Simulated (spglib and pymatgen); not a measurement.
BaZn₂Si₂O₇ structure problem

```
BaZn2Si2O7
1.0
    6.54237    -3.99920     0.00000
    6.54237     3.99920     0.00000
    0.00000     0.00000     6.71167
Ba Zn Si O
2 4 4 14
Direct
  0.77116   0.22884   0.25000
  0.22884   0.77116   0.75000
  0.27577   0.27577   0.50000
  0.72423   0.72423   0.50000
  0.72423   0.72423   0.00000
  0.27577   0.27577   0.00000
  0.67582   0.08680   0.75000
  0.32418   0.91320   0.25000
  0.08680   0.67582   0.25000
  0.91320   0.32418   0.75000
  0.84357   0.77001   0.25000
  0.15643   0.22999   0.75000
  0.77001   0.84357   0.75000
  0.22999   0.15643   0.25000
  0.44140   0.82032   0.45545
  0.55860   0.17968   0.54455
  0.55860   0.17968   0.95545
  0.44140   0.82032   0.04455
  0.82032   0.44140   0.54455
  0.17968   0.55860   0.45545
  0.17968   0.55860   0.04455
  0.82032   0.44140   0.95545
  0.88050   0.11950   0.75000
  0.11950   0.88050   0.25000
```

Q: Give the reciprocal lattice vectors (with 2π) and the volume of the Brillouin zone.

A: rows in 1/Å:
```
 0.4802  -0.7856   0.0000
 0.4802   0.7856   0.0000
 0.0000   0.0000   0.9362
```

Zone volume 0.7063 Å⁻³.

Q: Reduce the Γ-centred 6×6×6 Monkhorst–Pack mesh by symmetry and time reversal: how many points are left?

A: 52 of 216.

Structure: Materials Project mp-560441, relaxed with DFT. Worked out with spglib and pymatgen to 0.01 Å.
